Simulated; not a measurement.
# A single-molecule junction: (SiH2)5 chain with thiolate ends, between Au (111) faces with adatoms

Where do the molecule's levels lie against the Fermi level, and what passes?

Program: an electronic-structure code. Level of theory: DFT PBE, plane waves, PAW; relaxation of a junction, electrodes held but for their tips, in the first sound run; inputs show where later runs differ. Results are calculated unless marked as measured.

This is a report of a sequence of runs, with most program output left out.

### Step 1. Set-up

The cell holds 64 atoms: 47 Au, 2 S, 5 Si and 10 H. Its edges and angles: a = 8.825 Å, b = 8.825 Å, c = 26.678 Å, α = 90.0°, β = 90.0°, γ = 60.0°. Electrodes: Au (111) 3x3 face with an adatom; the apex atoms were set 12.603 Å apart; the free molecule is S[SiH2][SiH2][SiH2][SiH2][SiH2]S. Regions: lower lead, 28 atoms (28 Au); bridge, 17 atoms (2 S, 5 Si and 10 H); upper lead, 19 atoms (19 Au). The structure is stacked along c, and the current runs across the ab planes.

### Step 2. Relaxation of the scattering region

The bridge and the electrodes' tips relax, while 45 atoms stay at the lead's spacing, so that the ends still repeat as a lead.

Input file input.yaml:

```yaml
crystal:
  lattice:
    - [8.8246926292, 0.0, 0.0]
    - [4.4123463146, 7.6424079975, 0.0]
    - [0.0, 0.0, 26.6777020602]
  atoms:
    - { symbol: Au, position: [0.833333333, 0.833333333, 0.0] }
    - { symbol: Au, position: [0.833333333, 0.166666667, 0.0] }
    - { symbol: Au, position: [0.833333333, 0.5, 0.0] }
    - { symbol: Au, position: [0.166666667, 0.833333333, 0.0] }
    - { symbol: Au, position: [0.166666667, 0.166666667, 0.0] }
    - { symbol: Au, position: [0.166666667, 0.5, 0.0] }
    - { symbol: Au, position: [0.5, 0.833333333, 0.0] }
    - { symbol: Au, position: [0.5, 0.166666667, 0.0] }
[... 52 atom lines left out ...]
    - { symbol: Au, position: [0.722222222, 0.055555556, 0.909970615] }
    - { symbol: Au, position: [0.055555556, 0.388888889, 0.909970615] }
    - { symbol: Au, position: [0.055555556, 0.722222222, 0.909970615] }
    - { symbol: Au, position: [0.055555556, 0.055555556, 0.909970615] }
kpoints:
  mp_grid: { grid: [2, 2, 1] }
scf:
  occupations: { method: fermi_dirac, width: 0.1 }
hamiltonian:
  xc: pbe
relax:
  constraints:
    - { sites: [0, 1, 2, 3, 4, 5, 6, 7, 8, 9, 10, 11, 12, 13, 14, 15, 16, 17, 18, 19, 20, 21, 22, 23, 24, 25, 26, 46, 47, 48, 49, 50, 51, 52, 53, 54, 55, 56, 57, 58, 59, 60, 61, 62, 63] }
  f_tol: 0.05
  max_steps: 35
```

Command:

```sh
$ dft run input.yaml --threads 8 --pin off --max-ram 16384MiB --backend cpu --events-out ev --progress --plain --runs-dir out
```

Wall time 24 min (8 threads of Arm Neoverse V1, shared host); peak memory 12 GiB; 3.1 h of CPU time.

This run has no spin polarisation although its electron count is odd.

Step by step (22 of 29):

```
step  energy less that of the first step (eV)  largest force component (eV/Å)
   1                                   0.0000                          0.9123
   2                                  -0.1213                          0.8777
   4                                  -0.2877                          0.0883
   5                                  -0.3346                          0.0696
   6                                  -0.3715                          0.1405
   8                                  -0.4304                          0.1314
   9                                  -0.4503                          0.1495
  10                                  -0.4708                          0.1442
  12                                  -0.5076                          0.1723
  13                                  -0.5196                          0.1704
  14                                  -0.5299                          0.2341
  16                                  -0.5535                          0.2573
  17                                  -0.5615                          0.1792
  18                                  -0.5620                          0.1817
  20                                  -0.5889                          0.1450
  21                                  -0.5941                          0.1380
  22                                  -0.5995                          0.0954
  24                                  -0.6043                          0.0984
  25                                  -0.6059                          0.0745
  26                                  -0.6036                          0.0960
  28                                  -0.6097                          0.0484
  29                                  -0.6097                          0.0484
```

Relaxation step 26 was tried and not accepted.

The atoms that moved most (Å):

```
atom     dx     dy      dz  length
 H36  2.755  2.489   0.347   3.730
 H37  2.839  1.047  -0.797   3.129
Si30  2.326  1.415   0.057   2.723
 H40  2.394  0.375   0.483   2.471
 H39  2.161  0.555   0.159   2.237
Si31  2.032  0.803   0.101   2.188
Si32  2.119  0.394   0.276   2.173
 H43  1.970  0.633   0.024   2.069
```

Numbers from this step:

| Quantity | Value |
| --- | --- |
| energy at zero smearing | -623152.5043 eV |

The largest force component on a free atom ends at 0.048 eV/Å, under the limit of 0.05. The apex atoms end 12.71 Å apart, and their nearest bridge atoms lie at 2.28 Å (Au–S) and 2.28 Å (Au–S).

### Step 3. The open system

This step: DFT PBE, plane waves, PAW; transmission of a junction between electrodes.

The cell is now read as a scatterer between two semi-infinite leads, named by two sites one period apart. The scattering states in its self-consistent potential are matched to the leads' states at each energy. A mesh across the current samples the surface zone of the faces.

input.yaml: that of step 2 with these lines changed.

```diff
@@ -33,21 +33,21 @@
     - { symbol: Au, position: [0.722222222, 0.722222222, 0.180058771] }
-    - { symbol: Au, position: [0.5, 0.5, 0.263786099] }
-    - { symbol: S, position: [0.368877405, 0.362525633, 0.304748464] }
-    - { symbol: Si, position: [0.386421933, 0.443980327, 0.379238518] }
-    - { symbol: Si, position: [0.672957631, 0.334802022, 0.402581673] }
-    - { symbol: Si, position: [0.669757259, 0.446407988, 0.480368169] }
-    - { symbol: Si, position: [0.5408587, 0.344296836, 0.53514648] }
-    - { symbol: Si, position: [0.561029964, 0.445801294, 0.612421954] }
[... 28 atom lines left out ...]
+    - { symbol: H, position: [0.6781633435, 0.674522411, 0.6306499263] }
+    - { symbol: H, position: [0.8643667292, 0.3699587746, 0.6530296255] }
+    - { symbol: Au, position: [0.5042437466, 0.4950991929, 0.7382181762] }
     - { symbol: Au, position: [0.277777778, 0.277777778, 0.819941229] }
@@ -71,3 +71,3 @@
 kpoints:
-  mp_grid: { grid: [2, 2, 1] }
+  mp_grid: { grid: [4, 4, 1] }
 scf:
@@ -76,6 +76,12 @@
   xc: pbe
-relax:
-  constraints:
-    - { sites: [0, 1, 2, 3, 4, 5, 6, 7, 8, 9, 10, 11, 12, 13, 14, 15, 16, 17, 18, 19, 20, 21, 22, 23, 24, 25, 26, 46, 47, 48, 49, 50, 51, 52, 53, 54, 55, 56, 57, 58, 59, 60, 61, 62, 63] }
-  f_tol: 0.05
-  max_steps: 35
+output:
+  transmission:
+    leads: [[55, 8]]
+    e_range: [-1.26, 1.26]
+    de: 0.035
+    kmesh: [4, 4]
+  dos: { projected: true, e_range: [-5, 4] }
+  write_potential: true
+  write_density: true
+  volumetric_format: npy
+  elf: true
```

The job ended after 1.9 h (8 threads; peak memory 12 GiB; 13 h of CPU time).

This step gave:

| Property | Result |
| --- | --- |
| energy at zero smearing | -623154.4333 eV |
| transmission at the energy nearest the Fermi level, one spin | 0.003170 |
| step of the lead's Hamiltonian | 39.2 meV |
| conductance of the junction | 0.004050 G₀ |
| conductance of the bulk lead, a 3×3 cell, mean over the mesh | 7.640 G₀ |
| channels of the bulk lead, one spin, mean over the mesh | 7.438 |

Transmission, one spin against energy, zero at the Fermi level:

energy (eV), log10 transmission, one spin and a bar from the least value:
```
    -1.26       -0.8 ############################
    -1.19       -0.9 ###########################
    -1.12       -1.0 ###########################
    -1.05       -1.0 ###########################
    -0.98       -1.0 ###########################
    -0.91       -1.1 ##########################
    -0.84       -1.2 #########################
    -0.77       -1.3 #########################
    -0.70       -1.3 ########################
    -0.63       -1.3 ########################
    -0.59       -1.3 #########################
    -0.53       -1.1 ##########################
    -0.46       -0.8 #############################
    -0.39       -0.6 ##############################
    -0.32       -0.9 ############################
    -0.24       -1.3 ########################
    -0.17       -1.7 #####################
    -0.10       -2.0 ###################
    -0.04       -2.4 ###############
     0.00       -2.5 ##############
     0.04       -2.6 #############
     0.10       -2.9 ###########
     0.17       -3.1 #########
     0.24       -3.2 ########
     0.32       -3.3 #######
     0.39       -3.1 #########
     0.46       -3.0 ##########
     0.53       -3.8 ###
     0.59       -3.9 ##
     0.63       -4.0 ##
     0.70       -4.0 #
     0.77       -4.1 #
     0.84       -4.1 
     0.91       -4.2 
     0.98       -4.2 
     1.05       -4.2 
     1.12       -4.1 
     1.19       -4.1 #
     1.26       -4.0 ##
```

Table of open channels of the lead, one spin by energy, zero at the Fermi level:

```
energy (eV)  open channels of the lead, one spin
     -1.190                                 5.69
     -1.085                                 5.69
     -1.015                                 5.69
     -0.910                                 5.69
     -0.805                                 5.69
     -0.700                                 5.69
     -0.595                                 5.81
     -0.490                                 5.81
     -0.385                                 6.44
     -0.315                                 6.56
     -0.210                                 7.69
     -0.105                                 7.69
      0.000                                 7.44
      0.105                                 7.69
      0.210                                 7.69
      0.315                                 7.31
      0.385                                 7.31
      0.490                                 7.31
      0.595                                 7.31
      0.700                                 7.31
      0.805                                 7.31
      0.910                                 7.31
      1.015                                 7.31
      1.085                                 8.06
      1.190                                 8.06
```

The planar mean of the electrostatic potential energy, less the Fermi level by z:

```
z (Å)  planar mean of the electrostatic potential energy, less the Fermi level (eV)
  0.0                                                                         -16.2
  0.5                                                                         -10.5
  1.0                                                                       -0.0647
  1.5                                                                         -1.29
  2.0                                                                         -12.5
  2.5                                                                         -16.0
  3.0                                                                         -8.26
  3.5                                                                         0.630
  4.0                                                                         -2.96
  4.5                                                                         -13.8
  5.0                                                                         -15.0
  5.5                                                                         -5.27
  6.0                                                                          2.52
  6.5                                                                          3.07
  7.0                                                                          2.95
  7.5                                                                          3.75
  8.0                                                                          4.97
  8.5                                                                          4.72
  9.0                                                                          3.64
  9.5                                                                          2.80
 10.0                                                                          2.23
 10.5                                                                          1.80
 11.0                                                                          2.60
 11.5                                                                          3.98
 12.0                                                                          4.88
 12.5                                                                          4.26
 13.0                                                                          3.06
 13.5                                                                          2.84
 14.0                                                                          3.05
 14.5                                                                          3.01
 15.0                                                                          4.26
 15.5                                                                          5.04
 16.0                                                                          4.62
 16.5                                                                          3.22
 17.0                                                                          2.36
 17.5                                                                          3.12
 18.0                                                                          4.41
 18.5                                                                          5.12
 19.0                                                                          4.28
 19.5                                                                          3.13
 20.0                                                                          2.97
 20.5                                                                          3.10
 21.0                                                                         -1.16
 21.5                                                                         -12.7
 22.0                                                                         -15.5
 22.5                                                                         -7.29
 23.0                                                                         0.850
 23.5                                                                         -3.92
 24.0                                                                         -14.5
 24.5                                                                         -15.0
 25.0                                                                         -5.07
 25.5                                                                         0.924
 26.0                                                                         -6.19
 26.5                                                                         -15.4
```

Projected DOS an atom over height of the atomic layer and energy from the Fermi level. Layers: Au9 Au9 Au9 Au S Si Si H Si H Si Si S Au Au9 Au9 (hydrogen named only where alone); broadened by a Gaussian of 0.15 eV, since few k-points sample the long cell.

Values in states/eV, 22 rows by 16 columns, each cell a mean:
```
0.27 0.21 0.17 0.16 0.05 0.00 0.00 0.00 0.00 0.00 0.00 0.00 0.05 0.15 0.17 0.21
0.28 0.23 0.31 0.13 0.05 0.00 0.00 0.00 0.00 0.00 0.00 0.00 0.05 0.13 0.31 0.23
0.20 0.21 0.24 0.18 0.09 0.00 0.01 0.01 0.00 0.00 0.01 0.00 0.09 0.18 0.24 0.21
0.11 0.18 0.17 0.19 0.12 0.00 0.01 0.01 0.00 0.00 0.01 0.01 0.11 0.17 0.17 0.18
0.17 0.28 0.27 0.25 0.28 0.01 0.03 0.02 0.01 0.00 0.02 0.01 0.24 0.23 0.27 0.28
0.34 0.32 0.31 0.40 0.72 0.02 0.10 0.04 0.04 0.00 0.04 0.05 0.62 0.40 0.31 0.32
0.31 0.24 0.31 0.39 0.91 0.04 0.15 0.06 0.06 0.00 0.08 0.10 1.04 0.53 0.31 0.24
0.19 0.18 0.25 0.33 0.54 0.04 0.13 0.05 0.08 0.00 0.14 0.12 0.85 0.55 0.25 0.18
0.21 0.24 0.32 0.64 0.41 0.06 0.15 0.06 0.12 0.00 0.23 0.16 0.53 0.73 0.31 0.25
0.47 0.46 0.58 1.33 0.59 0.14 0.22 0.09 0.17 0.01 0.20 0.16 0.49 0.99 0.58 0.46
1.23 1.12 1.23 1.78 0.58 0.30 0.32 0.09 0.27 0.05 0.29 0.16 0.48 1.48 1.22 1.13
2.55 2.50 2.39 2.35 0.49 0.42 0.47 0.11 0.53 0.28 0.80 0.31 0.37 2.34 2.41 2.51
2.00 2.35 2.78 3.11 0.47 0.46 0.89 0.23 0.62 0.29 0.72 0.46 0.38 3.45 2.78 2.34
1.67 2.07 2.65 3.98 0.50 0.37 0.61 0.21 0.42 0.42 0.62 0.45 0.47 4.62 2.63 2.06
1.89 1.85 2.78 3.95 0.55 0.53 0.50 0.37 0.47 0.75 0.92 0.45 0.61 4.09 2.78 1.87
2.43 1.73 2.58 3.22 0.58 0.65 0.72 0.37 0.56 0.18 0.26 0.60 0.63 2.85 2.58 1.72
1.83 1.83 2.52 2.59 0.56 0.63 0.70 0.33 0.55 0.16 0.29 0.72 0.61 2.27 2.53 1.83
1.93 1.95 2.99 2.02 0.56 0.56 0.26 0.38 0.38 0.29 0.54 0.64 0.56 1.99 2.99 1.95
2.92 2.59 2.85 1.68 0.43 0.31 0.09 0.17 0.10 0.09 0.19 0.25 0.37 1.70 2.84 2.59
2.63 2.67 2.29 2.11 0.31 0.14 0.03 0.05 0.01 0.01 0.03 0.11 0.28 2.17 2.30 2.67
2.53 2.24 2.03 2.19 0.25 0.09 0.02 0.03 0.00 0.00 0.01 0.09 0.23 2.12 2.04 2.24
2.15 1.83 1.74 1.30 0.20 0.07 0.01 0.01 0.00 0.00 0.01 0.06 0.17 1.17 1.74 1.83
```
Columns: height of the atomic layer (Å) from 0 to 24.3 (not evenly spaced); rows upwards: energy from the Fermi level (eV) from -4.97 to 1.47.

Electrostatic potential energy in the ca plane at fractional y = 0.488, with atoms of Au and S and Si and H within 0.2 Å of it. With pseudopotentials it is smooth inside the atoms' cores, unlike the true potential.

Ten even steps from '0' (-40 eV) to '9' (13 eV), each cell a mean:
```
99999999843899998534689999999999999999999876
99999999975777886100379999999999999999999888
99999999987423686000279999999999999999999999
99999999986100587200479999988899999999999999
99999999986101588655788899876689999999999999
99999999997534789888876788730158999999999988
99999999998878899998742478600027999999999877
99999999988889999998731368610027999999999766
87889999988889999999754578742268999888899876
42258999888889999999767889887778898532588888
00016887678899999998328999998534686100158999
00005752247999999999559999996222375000048999
10016622226999999999999999996232276100058999
53358722326999999999999999997322488522478888
88889852258999999999999999999755799877899877
99999987789999999999999999999999999999999766
99999999999999999999999999999999999999999876
99999999999999999999999999999999999999999888
99999999999999999999999999999999999999999999
99999999999999999999999999999999999999999999
99999999999999999999999999999999999999999999
99999999999999999999999999999999999999999988
99999999999999999999999999999999999999999877
99999999988999999888899999999999999999999766
```
Columns run along c (16.0 Å, from fractional 0.24 to 0.84 of the cell; values clipped at the 3rd and 97th percentile), rows up along a (8.8 Å). Atoms in or near the plane, at fractional coordinates: Au at (0.26, 0.50), S at (0.34, 0.45), Si at (0.49, 0.88), Si at (0.63, 0.70), S at (0.65, 0.47), H at (0.37, 0.97), H at (0.52, 0.54), Au at (0.74, 0.50).

ELF in the ca plane at fractional y = 0.488, with atoms of Au and S and Si and H within 0.2 Å of it. It is the smooth field of the valence electrons, not physical close to the nuclei.

Values in units of 1e-1, 13 rows by 16 columns, each cell a mean:
```
 2.2  2.8  1.9  3.5  2.8  1.0  0.1  5.3 10.0  8.9  6.6  5.3  6.4  3.0  0.1  0.4
 2.0  1.8  1.3  2.0  1.9  0.6  0.0  2.0  7.9  6.0  8.2  6.4  4.6  4.8  1.2  2.1
 2.0  1.9  1.3  2.2  2.0  0.6  0.1  0.3  4.4  5.7  7.1  7.2  8.9  7.8  6.2  3.7
 2.2  2.9  2.0  3.8  2.9  1.4  1.2  0.4  5.6  9.3  5.4  3.5  7.5  5.9  9.3  3.8
 2.3  3.1  2.1  4.1  3.0  2.9  3.0  1.8  4.7  6.9  2.6  1.0  7.0  6.0  8.5  5.1
 2.0  2.0  1.5  2.4  2.4  4.9  4.5  4.9  7.3  3.8  0.7  2.6  9.8  8.6  3.3  6.6
 2.0  1.7  1.1  1.8  2.2  5.7  4.9  6.0  5.5  4.2  0.2  2.9  9.9  8.3  0.9  6.5
 2.1  2.5  1.8  3.1  2.5  3.8  3.5  6.5  6.3  4.9  0.2  1.2  8.9  4.9  1.1  8.1
 2.4  3.3  2.2  4.3  3.1  1.9  1.9  6.6  8.8  4.6  0.2  0.0  1.2  0.4  1.0  6.7
 2.0  2.4  1.7  2.9  2.4  0.8  0.4  3.0  5.1  1.7  0.0  0.0  0.1  0.0  0.2  2.5
 2.0  1.7  1.2  1.9  1.8  0.5  0.0  0.2  0.3  0.1  0.0  1.6  5.5  2.0  0.0  0.2
 2.0  2.1  1.6  2.6  2.3  0.8  0.0  0.4  4.0  3.2  0.2  4.3  9.4  6.1  0.2  0.0
 2.3  3.2  2.1  4.2  3.3  1.2  0.1  4.4  9.9  8.1  1.9  5.4  9.6  5.5  0.2  0.0
```
Columns run along c (16.0 Å, from fractional 0.05 to 0.65 of the cell), rows up along a (8.8 Å). Atoms in or near the plane, at fractional coordinates: Au at (0.26, 0.50), S at (0.34, 0.45), Si at (0.49, 0.88), Si at (0.63, 0.70), H at (0.37, 0.97), H at (0.52, 0.54).

(Continued in part 2 of 2.)

[Logs are printed without paths, hosts, clocks, repeated set-up lines and the standing remarks that a program may print on its own settings, such as how far it seeks lower states.]

[Hosts, paths, dates, database ids (printed as entryN), source tags and the programs' standing remarks are cut or masked in the printed files.]
